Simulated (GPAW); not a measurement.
**N K ELNES/XANES of rock-salt (TiN)₁₋ₓ(ZrN)ₓ at x = 0.875 from DFT**

What does the N K edge look like in rock-salt (TiN)₁₋ₓ(ZrN)ₓ at x = 0.875?

Method: X-ray absorption from dipole matrix elements to empty bands, plane-wave PAW LDA, in GPAW 26.7.0.

### Step 1. Starting point

The cell holds 16 atoms: 7 Zr, 8 N and 1 Ti. Cell: a = 6.415 Å, b = 6.415 Å, c = 6.415 Å, α = 60.0°, β = 60.0°, γ = 60.0°. 16-atom rock-salt cell, 7 of 8 Ti sites taken by Zr at random, lattice constants typed for the ends and interpolated (Vegard).

### Step 2. Relaxation

Bond lengths around the absorber set the edge shape, so the atoms are relaxed before any spectrum.

The input, relax.py:

```python
import numpy as np
from ase import Atoms
from ase.parallel import parprint, paropen
from gpaw import GPAW, PW, FermiDirac, Mixer, MixerDif, setup_paths
from ase.optimize import BFGS

atoms = Atoms('ZrNZrNZrNZrNTiNZrNZrNZrN',
    cell=[[0, 4.53575, 4.53575],
     [4.53575, 0, 4.53575],
     [4.53575, 4.53575, 0]],
    scaled_positions=[[0.000106, 0.999589, 0.997766],
     [0.752547, 0.249832, 0.250803],
     [0.001707, 0.001592, 0.49867],
     [0.748464, 0.252336, 0.754241],
     [0.997963, 0.501214, 0.999628],
     [0.75109, 0.751195, 0.250181],
     [0.999916, 0.49948, 0.497256],
     [0.750028, 0.753888, 0.747465],
     [0.502845, 0.999244, 0.00031],
     [0.249775, 0.252259, 0.246038],
     [0.499046, 0.000841, 0.499583],
     [0.250454, 0.247278, 0.748465],
     [0.500257, 0.497617, 0.998246],
     [0.248763, 0.752002, 0.252202],
     [0.49559, 0.500287, 0.502361],
     [0.248163, 0.752643, 0.750218]],
    pbc=True)
atoms.calc = GPAW(legacy_gpaw=True, mode=PW(500, force_complex_dtype=True), xc='LDA', setups={},
    kpts={'size': (4, 4, 4), 'gamma': True}, occupations=FermiDirac(0.08),
    charge=0, mixer=Mixer(0.1, 5, 50), maxiter=150,
    convergence={'density': 0.0001, 'eigenstates': 1e-6}, txt='relax.txt')
steps = []
opt = BFGS(atoms, logfile='-')
opt.attach(lambda: steps.append([atoms.get_potential_energy(), float(np.linalg.norm(atoms.get_forces(), axis=1).max())]))
done = opt.run(fmax=0.05, steps=30)
out = dict(done=bool(done), steps=steps, frac=atoms.get_scaled_positions().tolist())
import json
with paropen('out.json', 'w') as f:
    json.dump(out, f)
```

The run is started by

```
$ OMP_NUM_THREADS=1 mpirun -n 4 gpaw python relax.py
```

Numbers of over 12 decimals in the logs are rounded to 6 here.

Output:

```text
Input parameters:
  convergence: {density: 0.0001,
                eigenstates: 1e-06}
  kpts: {gamma: True,
         size: (4, 4, 4)}
  maxiter: 150
  mixer: {backend: pulay,
          beta: 0.1,
          method: separate,
          nmaxold: 5,
          weight: 50}
  mode: {ecut: 500.0,
         force_complex_dtype: True,
         name: pw}
  occupations: {fixmagmom: False,
                name: fermi-dirac,
[...]
Forces in eV/Ang:
[...]
14 Zr    0.01531   -0.01081   -0.00691
 15 N     0.00360   -0.01265   -0.00569
Step     Time          Energy          fmax
BFGS:    0 02:05:44     -165.147354        0.606429
BFGS:    1 02:06:42     -165.169719        0.484729
BFGS:    2 02:08:01     -165.216670        0.175490
BFGS:    3 02:09:00     -165.219975        0.136652
BFGS:    4 02:09:58     -165.223465        0.088326
BFGS:    5 02:10:55     -165.225245        0.032647
[key lines of the parts left out:]
Converged after 8 iterations.
Dipole moment: (-0.325682, 0.404074, -0.049878) |e|*Ang
Free energy:   -165.225245
Fermi level: 12.59662
```

Elapsed: 7.7 min, on 4 MPI ranks of Arm Neoverse V2, shared host; peak memory 0.44 GiB; 31 min of CPU time.

In 5 steps the energy fell by 76 meV (energies extrapolated to zero smearing) and the largest force to 0.033 eV/Å. Atom 4 (N; the text counts from 1, the script from 0) is among those that moved most, by 0.06 Å.

### Step 3. Ground state of the crystal

The ground state comes first: it tells whether the system has a gap, which decides how the excited electron is treated.

The input, scf.py:

```python
import numpy as np
from ase import Atoms
from ase.parallel import parprint, paropen
from gpaw import GPAW, PW, FermiDirac, Mixer, MixerDif, setup_paths
from gpaw.test import gen
setup_paths.insert(0, '.')
gen('N', name='nch1s', xcname='LDA', corehole=(1, 0, 0), write_xml=True)
from gpaw.mpi import world
world.barrier()

atoms = Atoms('ZrNZrNZrNZrNTiNZrNZrNZrN',
    cell=[[0, 4.53575, 4.53575],
     [4.53575, 0, 4.53575],
     [4.53575, 4.53575, 0]],
    scaled_positions=[[0.9997942, 0.0007612, 0.9996533],
     [0.7493701, 0.2509434, 0.2494931],
     [0.9996288, 0.000813, 0.4995135],
     [0.745215, 0.2457071, 0.7540871],
     [0.9993656, 0.5009527, 0.9997122],
     [0.7448341, 0.7554079, 0.2446954],
     [0.9989501, 0.5009292, 0.4992529],
     [0.7451145, 0.7552003, 0.7543096],
     [0.5011559, 0.0007292, 0.0005606],
     [0.2547188, 0.2457971, 0.2448968],
     [0.5001196, 0.0004228, 0.4992806],
     [0.2541929, 0.2466339, 0.7541996],
     [0.499707, 0.5007556, 0.9997083],
     [0.2545572, 0.7551775, 0.2449713],
     [0.5000816, 0.500551, 0.4994935],
     [0.2499217, 0.7505791, 0.7495499]],
    pbc=True)
atoms.calc = calc = GPAW(legacy_gpaw=True, mode=PW(500, force_complex_dtype=True), xc='LDA', setups={3: 'nch1s'},
    kpts={'size': (4, 4, 4), 'gamma': True}, occupations=FermiDirac(0.05),
    charge=0, mixer=Mixer(0.1, 5, 50), maxiter=150,
    convergence={'density': 0.0001, 'eigenstates': 1e-6}, txt='scf.txt')
energy = atoms.get_potential_energy() + calc.get_reference_energy()
ef = calc.get_fermi_level()
out = dict(energy=energy, fermi=ef, forces=atoms.get_forces().tolist())
parprint(f'all-electron energy {energy:.4f} eV, Fermi level {ef:.4f} eV')
ev = np.array([[calc.get_eigenvalues(k, s) for k in range(len(calc.get_ibz_k_points()))] for s in range(calc.get_number_of_spins())])
out['homo'], out['lumo'], out['counts'] = ev[ev < ef].max(), ev[ev > ef].min(), sorted(set((ev < ef).sum((0, 2)).tolist()))
out['filled'] = (ev[:, 0] < ef).sum(1).tolist()
import json
with paropen('out.json', 'w') as f:
    json.dump(out, f)
```

The run is started by

```
$ OMP_NUM_THREADS=1 mpirun -n 4 gpaw python scf.py
```

Output:

```text
Input parameters:
  convergence: {density: 0.0001,
                eigenstates: 1e-06}
  kpts: {gamma: True,
         size: (4, 4, 4)}
  maxiter: 150
  mixer: {backend: pulay,
          beta: 0.1,
          method: separate,
          nmaxold: 5,
          weight: 50}
  mode: {ecut: 500.0,
         force_complex_dtype: True,
         name: pw}
  occupations: {fixmagmom: False,
                name: fermi-dirac,
                width: 0.05}
  setups: {3: nch1s}

Initialize ...

[... PAW data sets ...]

Reference energy: -719446.883477  # eV

Spin-paired calculation

[... convergence settings ...]
Symmetries present (total): 1
  [... symmetry matrices ...]

64 k-points: 4 x 4 x 4 Monkhorst-Pack grid + [1/8,1/8,1/8]
36 k-points in the irreducible part of the Brillouin zone
       k-points in crystal coordinates                weights
   0:     0.00000000    0.00000000    0.00000000          1/64
   1:     0.00000000    0.00000000    0.25000000          2/64
   2:     0.00000000    0.00000000    0.50000000          1/64
   3:     0.00000000    0.25000000   -0.25000000          2/64
   4:     0.00000000    0.25000000    0.00000000          2/64
   5:     0.00000000    0.25000000    0.25000000          2/64
   6:     0.00000000    0.25000000    0.50000000          2/64
   7:     0.00000000    0.50000000    0.00000000          1/64
   8:     0.00000000    0.50000000    0.25000000          2/64
   9:     0.00000000    0.50000000    0.50000000          1/64
          ...
  35:     0.50000000    0.50000000    0.50000000          1/64

Wave functions: Plane wave expansion
  Cutoff energy: 500.000 eV
  Number of coefficients (min, max): 4693, 4766
  Pulay-stress correction: 0.000000 eV/Ang^3 (de/decut=0.000000)
  Using FFTW library
  Wavefunction extrapolation:
    Improved wavefunction reuse through dual PAW basis

Occupation numbers: Fermi-Dirac:
  width: 0.0500  # eV

Eigensolver
   Davidson(niter=2)

Densities:
  Coarse grid: 35*35*35 grid
  Fine grid: 70*70*70 grid
  Total Charge: 0.000000

Density mixing:
  Method: separate
  Backend: pulay
  Linear mixing parameter: 0.1
  old densities: 5
  Width of damping distribution: 1.1
  Damping of long wavelength oscillations: 50

[... Hamiltonian set-up ...]
Number of atoms: 16
Number of atomic orbitals: 136
Number of bands in calculation: 86
Number of valence electrons: 136
Bands to converge: occupied

... initialized

Initializing position-dependent things.

Density initialized from atomic densities
Creating initial wave functions:
  86 bands from LCAO basis set

                             Zr
                     Zr    N
                       Zr
                    N
                Zr   N     Zr
              N     Zr    N

                   N
              Zr    N
       Ti    N

Atomic positions and initial magnetic moments

Positions:
   0 Zr     4.537630    9.068994    4.538269    ( 0.0000,  0.0000,  0.0000)
   1 N      2.269855    4.530594    4.537172    ( 0.0000,  0.0000,  0.0000)
   2 Zr     2.269356    6.799735    4.537754    ( 0.0000,  0.0000,  0.0000)
   3 N      4.534817    6.800460    4.494575    ( 0.0000,  0.0000,  0.0000)
   4 Zr     6.806641    9.067317    6.805069    ( 0.0000,  0.0000,  0.0000)
   5 N      4.536219    4.488258    6.804723    ( 0.0000,  0.0000,  0.0000)
   6 Zr     4.536576    6.795474    6.803078    ( 0.0000,  0.0000,  0.0000)
[...]
13 N      4.536425    2.265736    4.579904    ( 0.0000,  0.0000,  0.0000)
  14 Zr     4.535952    4.533823    4.538619    ( 0.0000,  0.0000,  0.0000)
  15 N      6.804210    4.533353    4.538022    ( 0.0000,  0.0000,  0.0000)

Unit cell:
           periodic     x           y           z      points  spacing
  1. axis:    yes    0.000000    4.535750    4.535750    35     0.1496
  2. axis:    yes    4.535750    0.000000    4.535750    35     0.1496
  3. axis:    yes    4.535750    4.535750    0.000000    35     0.1496

  Lengths:   6.414519   6.414519   6.414519
  Angles:   60.000000  60.000000  60.000000

Effective grid spacing dv^(1/3) = 0.1633

iter:   1  -178.740996
iter:   2  -170.793636   -0.40  -0.95
iter:   3  -165.112610   -0.04  -1.09
iter:   4  -165.324065   -1.14  -1.50
iter:   5  -165.251027   -1.74  -1.54
iter:   6  -166.287396   -1.23  -1.60
iter:   7  -165.597924   -0.65  -1.56
iter:   8  -165.497450   -1.80  -1.82
iter:   9  -165.126802   -1.42  -1.86
iter:  10  -165.131755   -2.58  -2.63
iter:  11  -165.120506c  -3.44  -2.61
iter:  12  -165.120159c  -4.35  -3.16
iter:  13  -165.120153c  -4.34  -3.34
iter:  14  -165.119913c  -5.03  -3.55
iter:  15  -165.119879c  -5.62  -3.72
iter:  16  -165.120023c  -5.20  -3.76
iter:  17  -165.119902c  -5.45  -3.84
iter:  18  -165.119894c  -6.24c -4.32c

Converged after 18 iterations.

Dipole moment: (-0.325458, 0.403860, -0.050613) |e|*Ang

Energy contributions relative to reference atoms: (reference = -719446.883477)

Kinetic:        +76.304458
Potential:      -86.743242
External:        +0.000000
XC:            -155.973594
Entropy (-ST):   -0.087259
Local:           +1.336112
SIC:             +0.000000
--------------------------
Free energy:   -165.163524
Extrapolated:  -165.119894

Showing only first 2 kpts
 Kpt  Band  Eigenvalues  Occupancy
  0    66     10.06445    2.00000
  0    67     12.15779    1.99966
  0    68     12.15793    1.99966
  0    69     12.15816    1.99966

  1    66     10.50300    2.00000
  1    67     12.55469    1.35350
  1    68     12.57569    1.15811
  1    69     12.57661    1.14918

Fermi level: 12.59164

No gap
No difference between direct/indirect transitions

Forces in eV/Ang:
  0 Zr   -0.00356   -0.01957   -0.01952
  1 N    -0.00854    0.02092    0.00760
  2 Zr   -0.00632    0.00878    0.00486
  3 N     0.03229    0.00988   -0.01036
  4 Zr    0.00845    0.01650    0.00861
  5 N     0.00989   -0.00388    0.01727
  6 Zr   -0.02073   -0.00376   -0.00442
[...]
13 N     0.01180   -0.00092    0.01777
 14 Zr    0.01258   -0.00833    0.00050
 15 N     0.00530   -0.01122   -0.00350
Scalar-relativistic atomic LDA calculation for N (Nitrogen, Z=7)
Core hole in 1s state (1s occupation: 2.0)
300 radial gridpoints.
|------------------------------------------------|
|------------------------------------------------|
[... the atom generator's iteration count ...]

Energy contributions:
-------------------------
Kinetic:      +53.816217
XC:            -6.142385
Potential:   -101.727472
-------------------------
Total:        -54.053639

state      eigenvalue         ekin         rmax
-----------------------------------------------
1s^2.0 :   -14.019608    21.782698        0.149
2s^2.0 :    -0.676924     2.368146        1.016
2p^3.0 :    -0.265967     1.838177        0.965
-----------------------------------------------
(units: Bohr and Hartree)

Generating PAW setup
Kinetic energy of the core from tauc = 43.592016
Cutoffs:
rc(s)=1.140
rc(p)=1.000
rc(d)=1.090
rc(vbar)=1.120
rc(comp)=1.090
rc(nct)=1.140

Kinetic energy of the core states: 43.565395
Charge: 0.0
Core electrons: 2.0
Valence electrons: 5.0
Pseudo-core charge: 0.013034
Shape function alpha=8.417
Pseudo-electron charge 5.012684
state    eigenvalue         norm
--------------------------------
2s(2) :    -0.676924     1.071713
*s    :     0.323076
2p(3) :    -0.265967     0.952074
*p    :     0.734033
*d    :     0.000000
--------------------------------

Diagonalizing with gridspacing h=0.050

state   all-electron     PAW
-------------------------------
2s:      -0.676924    -0.677975
2p:      -0.265967    -0.268121
*d:                    0.048644
*f:                    0.076426
-------------------------------
all-electron energy -719612.0034 eV, Fermi level 12.5916 eV
```

Run time: 2.5 min. Hardware: 4 MPI ranks; peak memory 0.44 GiB; 10 min of CPU time.

The mesh shows no gap, so the system is treated as a metal and the core electron is put at the Fermi level (neutral cell).

### Step 4. Reference energy of the cell

The photon energy needs a difference of total energies, so the cell and mesh of the coming hole run are first run without a hole.

scf.py, as its differences from that of step 3:

```diff
@@ -32,3 +32,3 @@
 atoms.calc = calc = GPAW(legacy_gpaw=True, mode=PW(500, force_complex_dtype=True), xc='LDA', setups={3: 'nch1s'},
-    kpts={'size': (4, 4, 4), 'gamma': True}, occupations=FermiDirac(0.05),
+    kpts={'size': (4, 4, 4), 'gamma': True}, occupations=FermiDirac(0.1),
     charge=0, mixer=Mixer(0.1, 5, 50), maxiter=150,
```

Output:

```text
Input parameters:
  convergence: {density: 0.0001,
                eigenstates: 1e-06}
  kpts: {gamma: True,
         size: (4, 4, 4)}
  maxiter: 150
  mixer: {backend: pulay,
          beta: 0.1,
          method: separate,
          nmaxold: 5,
          weight: 50}
  mode: {ecut: 500.0,
         force_complex_dtype: True,
         name: pw}
  occupations: {fixmagmom: False,
                name: fermi-dirac,
[...]
2s(2) :    -0.676924     1.071713
*s    :     0.323076
2p(3) :    -0.265967     0.952074
*p    :     0.734033
*d    :     0.000000
--------------------------------

Diagonalizing with gridspacing h=0.050

state   all-electron     PAW
-------------------------------
2s:      -0.676924    -0.677975
2p:      -0.265967    -0.268121
*d:                    0.048644
*f:                    0.076426
-------------------------------
all-electron energy -719612.0254 eV, Fermi level 12.5952 eV
[key lines of the parts left out:]
Converged after 18 iterations.
Dipole moment: (-0.325823, 0.404162, -0.049512) |e|*Ang
Free energy:   -165.275518
Fermi level: 12.59517
```

Run time: 2.5 min. Hardware: 4 MPI ranks; peak memory 0.43 GiB; 10 min of CPU time.

Reference energy: -719612.025 eV with the cores included.

[end of part 1 of 3]

[Banner, clock and machine lines of the logs are left out without a mark of their own.]

[Logs are printed without paths, hosts, clocks, repeated set-up lines and the standing remarks that a program may print on its own settings, such as how far it seeks lower states.]

[Hosts, paths, dates, database ids (printed as entryN), source tags and the programs' standing remarks are cut or masked in the printed files.]

[Lists of maxima count a maximum above −3 eV only where it reaches 4 % of the highest in the window and stands out from its surroundings by 2 % of it (1.5 % where it reaches 55 %); shoulders and weaker maxima are passed over, and of the rest the first, up to two pre-edge ones and the few strongest are named.]
